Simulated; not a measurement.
Short convergence ladders for Hf (P-3m1, 2 atoms in the cell)

```yaml
crystal:
  lattice:
    - [1.60298, -2.77643, 0.00000]
    - [1.60298, 2.77643, 0.00000]
    - [0.00000, 0.00000, 5.07525]
  atoms:
    - { symbol: Hf, position: [0.33333, 0.66667, 0.25985] }
    - { symbol: Hf, position: [0.66667, 0.33333, 0.75000] }
```

Base method: PBE, PAW files (plane waves).

Base settings: basis.ecutwfc = 420 eV; kpoints.mp_grid.grid = 12 12 7; hamiltonian.xc = pbe; hamiltonian.pseudopotentials = {kind: paw} (the program's default PAW files); scf.occupations.method = fermi_dirac; scf.occupations.width = 0.1 eV.

The count of work is k-points × plane waves × bands × iterations; it is no time. 

**The cutoff for other potential files**

Level: DFT, PBE, plane waves, harder PAW files (source: dft).

In this ladder: hamiltonian.pseudopotentials = {kind: paw, source: dft}.

The second cell is the first with its lattice scaled by 0.98.

The mesh stays at the base's, so the ladder's end is converged at best in this setting alone.

The first pressure column holds the program's estimate of the finite-basis (Pulay) stress, which hides part of the cutoff error; the other is without it.

Only quantities that move along the ladder and can be compared are tabulated.

| basis.ecutwfc | free energy less the last step's (meV/atom) | energy of the compressed cell less the first (meV/atom) | pressure (GPa) | pressure without the Pulay estimate (GPa) | largest difference of a force vector from the last step's (eV/Å) | count of work / last |
|---|---|---|---|---|---|---|
| 235 eV | 11028.71 | 51.09 | 9.63 | -440.02 | 0.902 | 0.11 |
| 285 eV | 1880.60 | 31.40 | 0.60 | -87.61 | 0.025 | 0.15 |
| 365 eV | 107.04 | 29.01 | 0.09 | -6.78 | 0.001 | 0.21 |
| 440 eV | 6.43 | 28.07 | -0.05 | -0.51 | 0.000 | 0.28 |
| 520 eV | 1.28 | 28.09 | -0.04 | -0.06 | 0.000 | 0.35 |
| 625 eV | 0.91 | 28.09 | -0.04 | -0.06 | 0.000 | 0.47 |
| 780 eV | 0.37 | 28.07 | -0.05 | -0.05 | 0.000 | 0.65 |
| 1040 eV | 0.00 | 28.06 | -0.05 | -0.05 | 0.000 | 1.0 |

Coarsest basis.ecutwfc that holds the forces within 0.02 eV/Å of the last step, with all finer ones: 365 eV, at 0.21 of the last step's count of work; the step before is off by 0.025 eV/Å.

Coarsest basis.ecutwfc that holds the pressure without the Pulay estimate within 0.1 GPa of the last step, with all finer ones: 520 eV, at 0.35 of the last step's count of work; the step before is off by 0.46 GPa.

Coarsest basis.ecutwfc that holds the energy of the compressed cell less the first within 0.2 meV/atom of the last step, with all finer ones: 440 eV, at 0.28 of the last step's count of work; the step before is off by 0.95 meV/atom.

The energy difference between the two cells stays within 1 meV/atom of the last step's from 365 eV on, the total only from 625 eV on: much of the error is common to both cells and cancels.

At the lowest cutoff the pressure without the Pulay estimate lies 440 GPa under the last step's, the usual sign of Pulay stress in an incomplete plane-wave basis.

**The cutoff for other potential files**

Level: DFT, PBE, plane waves, norm-conserving files (source: dft).

In this ladder: hamiltonian.pseudopotentials = {kind: nc, source: dft}.

The second cell is the first with its lattice scaled by 0.98.

The mesh stays at the base's, so the ladder's end is converged at best in this setting alone.

The first pressure column holds the program's estimate of the finite-basis (Pulay) stress, which hides part of the cutoff error; the other is without it.

Only quantities that move along the ladder and can be compared are tabulated.

```csv
basis.ecutwfc,free energy less the last step's (meV/atom),energy of the compressed cell less the first (meV/atom),pressure (GPa),pressure without the Pulay estimate (GPa),largest difference of a force vector from the last step's (eV/Å),count of work / last
515 eV,133027.93,-199.03,-23.09,-3129.80,1.209,0.13
630 eV,36193.09,-30.50,-8.52,-1444.09,0.170,0.17
800 eV,1924.90,27.27,-0.52,-159.77,0.010,0.21
970 eV,13.74,28.62,-0.01,-2.11,0.000,0.27
1145 eV,3.20,28.58,0.02,-0.04,0.000,0.35
1370 eV,2.23,28.58,0.02,-0.02,0.000,0.46
1715 eV,1.27,28.57,0.02,0.00,0.000,0.65
2285 eV,0.00,28.56,0.02,0.00,0.000,1.0
```

Coarsest basis.ecutwfc that holds the pressure without the Pulay estimate within 0.2 GPa of the last step, with all finer ones: 1145 eV, at 0.35 of the last step's count of work; the step before is off by 2.1 GPa.

Coarsest basis.ecutwfc that holds the free energy within 5 meV/atom of the last step, with all finer ones: 1145 eV, at 0.35 of the last step's count of work; the step before is off by 14 meV/atom.

Coarsest basis.ecutwfc that holds the pressure within 0.1 GPa of the last step, with all finer ones: 970 eV, at 0.27 of the last step's count of work; the step before is off by 0.54 GPa.

At the lowest cutoff the pressure without the Pulay estimate lies 3130 GPa under the last step's, the usual sign of Pulay stress in an incomplete plane-wave basis.

**The relaxed cell against the cutoff**

On Hf (P6_3/mmc, 2 atoms in the cell): atoms on their sites.

In this ladder: relax = cell and atoms.

The mesh stays at the base's, so the ladder's end is converged at best in this setting alone.

Only quantities that move along the ladder and can be compared are tabulated.

| basis.ecutwfc | relaxed volume (Å³/atom) | relaxation steps |
|---|---|---|
| 210 eV | 22.230 | 42 |
| 250 eV | 22.512 | 11 |
| 295 eV | 22.564 | 6 |
| 355 eV | 22.552 | 4 |
| 420 eV | 22.548 | 4 |
| 505 eV | 22.546 | 4 |
| 630 eV | 22.545 | 4 |
| 840 eV | 22.545 | 4 |

Coarsest basis.ecutwfc that holds the relaxed volume within 0.045 Å³/atom of the last step, with all finer ones: 250 eV; the step before is off by 0.31 Å³/atom.

At the lowest cutoff the cell relaxes to a volume 1.4 % smaller than at the highest. The program relaxes on a stress corrected for the finite basis.

On the base run: the starting cell has typed, rounded lattice constants, without a prior relaxation at this level. Its lattice was rescaled by up to half a per cent. One atom was moved a little off its site on purpose.

Keys are those of the program.
